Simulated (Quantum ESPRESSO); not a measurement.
# Easy axis of Ni2H with Quantum ESPRESSO

Which axis do the moments of Ni2H prefer, and by how much?

Main program and level: Quantum ESPRESSO 7.5; PBE; plane waves with PseudoDojo 0.4.1 SR PBE standard potentials, then spin–orbit coupling on the fully relativistic files of the same set.

### 1. Set-up

It takes space group P3m1 (No. 156, trigonal). The conventional cell has a = 2.660 Å, b = 2.660 Å, c = 4.330 Å, α = 90.00°, β = 90.00°, γ = 120.00°. Nearest to Ni lie 3 H at 1.82 Å. Nearest to H lie 6 Ni at 1.82 Å. Farther neighbours are not listed.

Coordinates:

```cif
data_structure
_symmetry_space_group_name_H-M 'P3m1'
_symmetry_Int_Tables_number 156
_cell_length_a 2.6600
_cell_length_b 2.6600
_cell_length_c 4.3300
_cell_angle_alpha 90.000
_cell_angle_beta 90.000
_cell_angle_gamma 120.000
_cell_volume 26.53
loop_
_atom_site_label
_atom_site_type_symbol
_atom_site_symmetry_multiplicity
_atom_site_Wyckoff_symbol
_atom_site_fract_x
_atom_site_fract_y
_atom_site_fract_z
_atom_site_occupancy
Ni1 Ni 1 c 0.66667 0.33333 0.80300 1
Ni2 Ni 1 b 0.33333 0.66667 0.25400 1
H1 H 1 a 0.00000 0.00000 0.02700 1
```

The cell comes from the Crystallography Open Database.

### 2. Collinear run on scalar-relativistic files

pw.in reads:

```
&CONTROL
  calculation = 'scf'
  prefix = 'pwscf'
  outdir = './tmp'
  pseudo_dir = './pseudo'
  disk_io = 'low'
/
&SYSTEM
  ibrav = 0
  celldm(1) = 8
  nat = 3
  ntyp = 2
  ecutwfc = 74
  nbnd = 27
  occupations = 'smearing'
  smearing = 'fd'
  degauss = 0.00734986
  nspin = 2
  starting_magnetization(1) = 0.0556
  starting_magnetization(2) = 0
/
&ELECTRONS
  conv_thr = 6d-11
  electron_maxstep = 150
  mixing_beta = 0.3
/
ATOMIC_SPECIES
Ni     58.6934 Ni.upf
H       1.0080 H.upf
CELL_PARAMETERS alat
   0.6283341845827    0.0000000000000    0.0000000000000
  -0.3141670922796    0.5441533659086    0.0000000000000
   0.0000000000000    0.0000000000000    1.0228142649537
ATOMIC_POSITIONS crystal
Ni      0.6666666667    0.3333333333    0.8030000000
Ni      0.3333333333    0.6666666667    0.2540000000
H       0.0000000000    0.0000000000    0.0270000000
K_POINTS automatic
12 12 6 0 0 0
```

Run with:

```bash
$ OMP_NUM_THREADS=1 mpirun -n 4 pw.x -nk 4 -in pw.in > pw.out
```

Numbers of over 12 decimals in the logs are rounded to 6 here.

What it wrote:

```text
Program PWSCF v.7.5 starts

     Message from routine setup:
     using ibrav=0 with symmetry is DISCOURAGED, use correct ibrav instead

     K-points division:     npool     =       4
     Subspace diagonalization in iterative solution of the eigenvalue problem:

     G-vector sticks info
     --------------------
     sticks:   dense  smooth     PW     G-vecs:    dense   smooth      PW
     Sum         511     511    163                15399    15399    2611

     Using Slab Decomposition

     bravais-lattice index     =            0
     lattice parameter (alat)  =       8.0000  a.u.
     unit-cell volume          =     179.0518 (a.u.)^3
     number of atoms/cell      =            3
     number of atomic types    =            2
     number of electrons       =        37.00
     number of Kohn-Sham states=           27
     kinetic-energy cutoff     =      74.0000  Ry
     charge density cutoff     =     296.0000  Ry
     scf convergence threshold =      6.0E-11
     mixing beta               =       0.3000
     number of iterations used =            8  plain     mixing
     Exchange-correlation= PBE
                           (   1   4   3   4   0   0   0)

     celldm(1)=   8.000000  celldm(2)=   0.000000  celldm(3)=   0.000000
     celldm(4)=   0.000000  celldm(5)=   0.000000  celldm(6)=   0.000000

     crystal axes: (cart. coord. in units of alat)
               a(1) = (   0.628334   0.000000   0.000000 )
               a(2) = (  -0.314167   0.544153   0.000000 )
               a(3) = (   0.000000   0.000000   1.022814 )

     reciprocal axes: (cart. coord. in units 2 pi/alat)
               b(1) = (  1.591510  0.918859 -0.000000 )
               b(2) = (  0.000000  1.837717  0.000000 )
               b(3) = (  0.000000 -0.000000  0.977695 )

     PseudoPot. # 1 for Ni read from file:
     Ni.upf
     Pseudo is Norm-conserving + core correction, Zval = 18.0
     Generated using ONCVPSP code by D. R. Hamann
     Using radial grid of 1372 points,  6 beta functions with:
                l(1) =   0
                l(2) =   0
                l(3) =   1
                l(4) =   1
                l(5) =   2
                l(6) =   2

     PseudoPot. # 2 for H  read from file:
     H.upf
     Pseudo is Norm-conserving, Zval =  1.0
     Generated using ONCVPSP code by D. R. Hamann
     Using radial grid of 1166 points,  3 beta functions with:
                l(1) =   0
                l(2) =   0
                l(3) =   1

     atomic species   valence    mass     pseudopotential
     Ni               18.00    58.69340     Ni( 1.00)
     H                 1.00     1.00800     H ( 1.00)

     Starting magnetic structure
     atomic species   magnetization
     Ni              0.056
     H               0.000

      6 Sym. Ops. (no inversion) found

   Cartesian axes

     site n.     atom                  positions (alat units)
         1        Ni     tau(   1) = (   0.3141671   0.1813845   0.8213199  )
         2        Ni     tau(   2) = (  -0.0000000   0.3627689   0.2597948  )
         3        H      tau(   3) = (   0.0000000   0.0000000   0.0276160  )

     number of k points=   100  Fermi-Dirac smearing, width (Ry)=  0.0073

     Number of k-points >= 100: set verbosity='high' to print them.

     Dense  grid:    15399 G-vectors     FFT dimensions: (  27,  27,  45)

     Generating pointlists ...
     new r_m :   0.1770 (alat units)  1.4159 (a.u.) for type    1
     new r_m :   0.1770 (alat units)  1.4159 (a.u.) for type    2

     Initial potential from superposition of free atoms

     starting charge      36.9995, renormalised to      37.0000
     Starting wfcs are   21 randomized atomic wfcs +    6 random wfcs

     Self-consistent Calculation

     iteration #  1     ecut=    74.00 Ry     beta= 0.30
     Davidson diagonalization with overlap
     ethr =  1.00E-02,  avg # of iterations =  3.9

     Threshold (ethr) on eigenvalues was too large:
     Diagonalizing with lowered threshold

     Davidson diagonalization with overlap
     ethr =  2.63E-04,  avg # of iterations =  1.4

     total energy              =    -672.23388171 Ry
     estimated scf accuracy    <       0.09593505 Ry

     total magnetization       =     1.01 Bohr mag/cell
     absolute magnetization    =     1.11 Bohr mag/cell

     iteration #  2     ecut=    74.00 Ry     beta= 0.30
     Davidson diagonalization with overlap
     ethr =  2.59E-04,  avg # of iterations =  1.9

     total energy              =    -672.24790939 Ry
     estimated scf accuracy    <       0.01356758 Ry

     total magnetization       =     1.04 Bohr mag/cell
     absolute magnetization    =     1.15 Bohr mag/cell

     iteration #  3     ecut=    74.00 Ry     beta= 0.30
     Davidson diagonalization with overlap
     ethr =  3.67E-05,  avg # of iterations =  1.8

     total energy              =    -672.24779707 Ry
     estimated scf accuracy    <       0.01211538 Ry

     total magnetization       =     0.96 Bohr mag/cell
     absolute magnetization    =     1.08 Bohr mag/cell

     [... further iterations left out ...]

     iteration # 14     ecut=    74.00 Ry     beta= 0.30
     Davidson diagonalization with overlap
     ethr =  2.60E-11,  avg # of iterations =  1.0

     total energy              =    -672.25164315 Ry
     estimated scf accuracy    <       0.00000003 Ry

     total magnetization       =     0.57 Bohr mag/cell
     absolute magnetization    =     0.65 Bohr mag/cell

     iteration # 15     ecut=    74.00 Ry     beta= 0.30
     Davidson diagonalization with overlap
     ethr =  2.60E-11,  avg # of iterations =  1.0

     total energy              =    -672.25164315 Ry
     estimated scf accuracy    <          2.4E-09 Ry

     total magnetization       =     0.57 Bohr mag/cell
     absolute magnetization    =     0.65 Bohr mag/cell

     iteration # 16     ecut=    74.00 Ry     beta= 0.30
     Davidson diagonalization with overlap
     ethr =  6.43E-12,  avg # of iterations =  2.0

     total energy              =    -672.25164315 Ry
     estimated scf accuracy    <          5.7E-10 Ry

     total magnetization       =     0.57 Bohr mag/cell
     absolute magnetization    =     0.65 Bohr mag/cell

     iteration # 17     ecut=    74.00 Ry     beta= 0.30
     Davidson diagonalization with overlap
     ethr =  1.54E-12,  avg # of iterations =  2.0

     Magnetic moment per site  (integrated on atomic sphere of radius R)
     atom   1 (R=0.177)  charge= 15.0348  magn=  0.2866
     atom   2 (R=0.177)  charge= 15.0367  magn=  0.2954
     atom   3 (R=0.177)  charge=  1.1247  magn= -0.0058

     End of self-consistent calculation

     Number of k-points >= 100: set verbosity='high' to print the bands.

     the Fermi energy is    15.2585 ev

!    total energy              =    -672.25164315 Ry
     estimated scf accuracy    <          5.2E-11 Ry
     smearing contrib. (-TS)   =      -0.00950299 Ry
     internal energy E=F+TS    =    -672.24214016 Ry

     The total energy is F=E-TS. E is the sum of the following terms:
     one-electron contribution =    -374.16215557 Ry
     hartree contribution      =     207.79968255 Ry
     xc contribution           =     -86.40316376 Ry
     ewald contribution        =    -419.47650338 Ry

     total magnetization       =     0.57 Bohr mag/cell
     absolute magnetization    =     0.65 Bohr mag/cell

     convergence has been achieved in  17 iterations

=------------------------------------------------------------------------------=
   JOB DONE.
=------------------------------------------------------------------------------=
```

It took 65 s on 4 MPI ranks of Arm Neoverse V1, shared host; peak memory 0.38 GiB; 4.3 min of CPU time.

Spin moment in the atom's sphere by atom:

```
atom  spin moment in the atom's sphere (μB)
 Ni1                                  0.287
 Ni2                                  0.295
  H3                                 -0.006
```

This step gave:

* smearing term TS: 0.1293 eV
* magnetization: 0.568 μB
* absolute magnetization: 0.654 μB
* final state: ferromagnetic

### 3. One pass along [001] on 7×7×4

Each pass runs in a folder of its own that holds a copy of a collinear save from that input. The collinear spin density is turned to the axis, and its potential is diagonalised once with spin–orbit coupling on fully relativistic PseudoDojo files; the sums over occupied states, with the smearing term, are then compared.

pass.in reads:

```
&CONTROL
  calculation = 'nscf'
  prefix = 'pwscf'
  outdir = './tmp'
  pseudo_dir = './pseudo_fr'
  disk_io = 'nowf'
/
&SYSTEM
  ibrav = 0
  celldm(1) = 8
  nat = 3
  ntyp = 2
  ecutwfc = 74
  nbnd = 52
  occupations = 'smearing'
  smearing = 'fd'
  degauss = 0.00734986
  noncolin = .true.
  lspinorb = .true.
  lforcet = .true.
  starting_magnetization(1) = 0.0556
  angle1(1) = 0
  angle2(1) = 0
  starting_magnetization(2) = 0
  angle1(2) = 0
  angle2(2) = 0
/
&ELECTRONS
  conv_thr = 6d-11
  electron_maxstep = 150
  mixing_beta = 0.3
  startingpot = 'file'
  startingwfc = 'random'
  diago_thr_init = 1d-09
  diago_full_acc = .true.
/
ATOMIC_SPECIES
Ni     58.6934 Ni.upf
H       1.0080 H.upf
CELL_PARAMETERS alat
   0.6283341845827    0.0000000000000    0.0000000000000
  -0.3141670922796    0.5441533659086    0.0000000000000
   0.0000000000000    0.0000000000000    1.0228142649537
ATOMIC_POSITIONS crystal
Ni      0.6666666667    0.3333333333    0.8030000000
Ni      0.3333333333    0.6666666667    0.2540000000
H       0.0000000000    0.0000000000    0.0270000000
K_POINTS automatic
7 7 4 0 0 0
```

Run with:

```bash
$ OMP_NUM_THREADS=1 mpirun -n 4 pw.x -nk 4 -in pass.in > pass.out
```

What it wrote:

```text
[banner, memory and clock lines left out]
Program PWSCF v.7.5 starts

     Fixed quantization axis for GGA:     0.000000    0.000000    1.000000
     Message from routine setup:
     using ibrav=0 with symmetry is DISCOURAGED, use correct ibrav instead

     bravais-lattice index     =            0
     lattice parameter (alat)  =       8.0000  a.u.
     unit-cell volume          =     179.0518 (a.u.)^3
     number of atoms/cell      =            3
     number of atomic types    =            2
     number of electrons       =        37.00
     number of Kohn-Sham states=           52
     kinetic-energy cutoff     =      74.0000  Ry
     charge density cutoff     =     296.0000  Ry
     Exchange-correlation= PBE
                           (   1   4   3   4   0   0   0)
     Noncollinear calculation with spin-orbit

     [... lines left out ...]
     PseudoPot. # 1 for Ni read from file:
     Ni.upf
     Pseudo is Norm-conserving + core correction, Zval = 18.0

     PseudoPot. # 2 for H  read from file:
     H.upf
     Pseudo is Norm-conserving, Zval =  1.0

     atomic species   valence    mass     pseudopotential
     Ni               18.00    58.69340     Ni( 1.00)
     H                 1.00     1.00800     H ( 1.00)

      6 Sym. Ops. (no inversion) found

   Cartesian axes

     site n.     atom                  positions (alat units)
         1        Ni     tau(   1) = (   0.3141671   0.1813845   0.8213199  )
         2        Ni     tau(   2) = (  -0.0000000   0.3627689   0.2597948  )
         3        H      tau(   3) = (   0.0000000   0.0000000   0.0276160  )

     number of k points=    41  Fermi-Dirac smearing, width (Ry)=  0.0073

     Dense  grid:    15399 G-vectors     FFT dimensions: (  27,  27,  45)

     Generating pointlists ...
     new r_m :   0.1770 (alat units)  1.4159 (a.u.) for type    1
     new r_m :   0.1770 (alat units)  1.4159 (a.u.) for type    2
     Message from routine read_rhog:
     some spin components not found

 -----------
Spin angles Theta, Phi (degree) =   0.0000  0.0000
 -----------

     The potential is recalculated from file :
     [... lines left out ...]
     Starting wfcs are random

     Band Structure Calculation
     Davidson diagonalization with overlap

     ethr =  1.00E-09,  avg # of iterations = 26.4

     End of band structure calculation

------
 eband, Ef (eV) =   -655.520637        15.279727
------
     [... lines left out ...]
     the Fermi energy is    15.2797 ev
     (compare with:    15.2585 eV, computed in scf)
```

Elapsed: 29 s, on 4 MPI ranks; peak memory 0.27 GiB; 2 min of CPU time.

### 4. One pass along [100] on 7×7×4

Edit pass.in of step 3 so:

```diff
@@ -21,6 +21,6 @@
   starting_magnetization(1) = 0.0556
-  angle1(1) = 0
+  angle1(1) = 90
   angle2(1) = 0
   starting_magnetization(2) = 0
-  angle1(2) = 0
+  angle1(2) = 90
   angle2(2) = 0
```

What it wrote:

```text
     [... lines left out ...]
Program PWSCF v.7.5 starts
     [... lines left out ...]
     number of atoms/cell      =            3
     [... lines left out ...]
     number of electrons       =        37.00
     number of Kohn-Sham states=           52
     kinetic-energy cutoff     =      74.0000  Ry
     charge density cutoff     =     296.0000  Ry
     [... lines left out ...]
     Noncollinear calculation with spin-orbit
     [... lines left out ...]
      2 Sym. Ops. (no inversion) found
     [... lines left out ...]
     number of k points=   112  Fermi-Dirac smearing, width (Ry)=  0.0073
     [... lines left out ...]
Spin angles Theta, Phi (degree) =  90.0000  0.0000
     [... lines left out ...]
     the Fermi energy is    15.2798 ev
     (compare with:    15.2585 eV, computed in scf)
```

The job ended after 74 s (4 MPI ranks; peak memory 0.27 GiB; 4.9 min of CPU time).

### 5. One pass along [210] on 7×7×4

Edit pass.in of step 4 so:

```diff
@@ -22,6 +22,6 @@
   angle1(1) = 90
-  angle2(1) = 0
+  angle2(1) = 30
   starting_magnetization(2) = 0
   angle1(2) = 90
-  angle2(2) = 0
+  angle2(2) = 30
 /
```

What it wrote:

```text
     [... lines left out ...]
Program PWSCF v.7.5 starts
     [... lines left out ...]
     number of atoms/cell      =            3
     [... lines left out ...]
     number of electrons       =        37.00
     number of Kohn-Sham states=           52
     kinetic-energy cutoff     =      74.0000  Ry
     charge density cutoff     =     296.0000  Ry
     [... lines left out ...]
     Noncollinear calculation with spin-orbit
     [... lines left out ...]
      2 Sym. Ops. (no inversion) found
     [... lines left out ...]
     number of k points=   105  Fermi-Dirac smearing, width (Ry)=  0.0073
     [... lines left out ...]
Spin angles Theta, Phi (degree) =  90.0000 30.0000
     [... lines left out ...]
     the Fermi energy is    15.2798 ev
     (compare with:    15.2585 eV, computed in scf)
```

Run time: 70 s. Hardware: 4 MPI ranks; peak memory 0.27 GiB; 4.7 min of CPU time.

### 6. One pass along [001] on 12×12×6

Edit pass.in of step 5 so:

```diff
@@ -21,7 +21,7 @@
   starting_magnetization(1) = 0.0556
-  angle1(1) = 90
-  angle2(1) = 30
+  angle1(1) = 0
+  angle2(1) = 0
   starting_magnetization(2) = 0
-  angle1(2) = 90
-  angle2(2) = 30
+  angle1(2) = 0
+  angle2(2) = 0
 /
@@ -48,2 +48,2 @@
 K_POINTS automatic
-7 7 4 0 0 0
+12 12 6 0 0 0
```

What it wrote:

```text
     [... lines left out ...]
Program PWSCF v.7.5 starts
     [... lines left out ...]
     number of atoms/cell      =            3
     [... lines left out ...]
     number of electrons       =        37.00
     number of Kohn-Sham states=           52
     kinetic-energy cutoff     =      74.0000  Ry
     charge density cutoff     =     296.0000  Ry
     [... lines left out ...]
     Noncollinear calculation with spin-orbit
     [... lines left out ...]
      6 Sym. Ops. (no inversion) found
     [... lines left out ...]
     number of k points=   162  Fermi-Dirac smearing, width (Ry)=  0.0073
     [... lines left out ...]
Spin angles Theta, Phi (degree) =   0.0000  0.0000
     [... lines left out ...]
     the Fermi energy is    15.2890 ev
     (compare with:    15.2585 eV, computed in scf)
```

The job ended after 1.8 min (4 MPI ranks; peak memory 0.27 GiB).

### 7. One pass along [100] on 12×12×6

Edit pass.in of step 6 so:

```diff
@@ -21,6 +21,6 @@
   starting_magnetization(1) = 0.0556
-  angle1(1) = 0
+  angle1(1) = 90
   angle2(1) = 0
   starting_magnetization(2) = 0
-  angle1(2) = 0
+  angle1(2) = 90
   angle2(2) = 0
```

What it wrote:

```text
     [... lines left out ...]
Program PWSCF v.7.5 starts
     [... lines left out ...]
     number of atoms/cell      =            3
     [... lines left out ...]
     number of electrons       =        37.00
     number of Kohn-Sham states=           52
     kinetic-energy cutoff     =      74.0000  Ry
     charge density cutoff     =     296.0000  Ry
     [... lines left out ...]
     Noncollinear calculation with spin-orbit
     [... lines left out ...]
      2 Sym. Ops. (no inversion) found
     [... lines left out ...]
     number of k points=   468  Fermi-Dirac smearing, width (Ry)=  0.0073
     [... lines left out ...]
Spin angles Theta, Phi (degree) =  90.0000  0.0000
     [... lines left out ...]
     the Fermi energy is    15.2890 ev
     (compare with:    15.2585 eV, computed in scf)
```

The job ended after 5 min (4 MPI ranks; peak memory 0.27 GiB; 20 min of CPU time).

### 8. One pass along [210] on 12×12×6

Edit pass.in of step 7 so:

```diff
@@ -22,6 +22,6 @@
   angle1(1) = 90
-  angle2(1) = 0
+  angle2(1) = 30
   starting_magnetization(2) = 0
   angle1(2) = 90
-  angle2(2) = 0
+  angle2(2) = 30
 /
```

What it wrote:

```text
     [... lines left out ...]
Program PWSCF v.7.5 starts
     [... lines left out ...]
     number of atoms/cell      =            3
     [... lines left out ...]
     number of electrons       =        37.00
     number of Kohn-Sham states=           52
     kinetic-energy cutoff     =      74.0000  Ry
     charge density cutoff     =     296.0000  Ry
     [... lines left out ...]
     Noncollinear calculation with spin-orbit
     [... lines left out ...]
      2 Sym. Ops. (no inversion) found
     [... lines left out ...]
     number of k points=   444  Fermi-Dirac smearing, width (Ry)=  0.0073
     [... lines left out ...]
Spin angles Theta, Phi (degree) =  90.0000 30.0000
     [... lines left out ...]
     the Fermi energy is    15.2890 ev
     (compare with:    15.2585 eV, computed in scf)
```

The job ended after 4.8 min (4 MPI ranks; peak memory 0.27 GiB; 19 min of CPU time).

[end of part 1 of 2]

[Logs and program files are shortened in this print: banners, set-up blocks, solver, clock and traceback lines can be left out without a mark of their own.]

[Logs are printed without paths, hosts, clocks, repeated set-up lines and the standing remarks that a program may print on its own settings, such as how far it seeks lower states.]

[Hosts, paths, dates, database ids (printed as entryN), source tags and the programs' standing remarks are cut or masked in the printed files.]

[Where a cell is said to come from a database of computed structures, the database is the Materials Project.]
